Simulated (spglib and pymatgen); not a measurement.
## Cs3HgBr5 in Pnma

```cif
data_Br20Cs12Hg4
_chemical_formula_sum 'Cs12 Hg4 Br20'
_space_group_name_H-M_alt 'Pnma'
_space_group_IT_number 62
_space_group_name_Hall '-P 2ac 2n'
_cell_length_a 9.38627
_cell_length_b 11.31257
_cell_length_c 14.20888
_cell_angle_alpha 90.000
_cell_angle_beta 90.000
_cell_angle_gamma 90.000
loop_
_atom_site_label
_atom_site_type_symbol
_atom_site_symmetry_multiplicity
_atom_site_Wyckoff_symbol
_atom_site_fract_x
_atom_site_fract_y
_atom_site_fract_z
_atom_site_occupancy
Cs1 Cs 4 c 0.41921 0.25000 0.45036 1
Cs2 Cs 8 d 0.41734 0.01932 0.16800 1
Hg1 Hg 4 c 0.19770 0.75000 0.38678 1
Br1 Br 4 c 0.17117 0.25000 0.23830 1
Br2 Br 8 d 0.18676 0.04818 0.93503 1
Br3 Br 4 c 0.04174 0.25000 0.50897 1
Br4 Br 4 c 0.12345 0.75000 0.20836 1
```

Task: Decompose the zone-centre vibrations into irreducible representations and say which are IR or Raman active.

Result: Point group mmm, 36 atoms in the primitive cell, 108 modes. Γ = 16Ag + 11B1g + 16B2g + 11B3g + 11Au + 16B1u + 11B2u + 16B3u. Acoustic: B1u + B2u + B3u. IR active: 15B1u + 10B2u + 15B3u. Raman active: 16Ag + 11B1g + 16B2g + 11B3g. Silent: 11Au. (Labels as in phonopy's character tables, standard setting.)

The structure is the DFT-relaxed one (GGA, GGA+U or r2SCAN) of Materials Project entry mp-1202741. By spglib and pymatgen, symprec 0.01 Å.
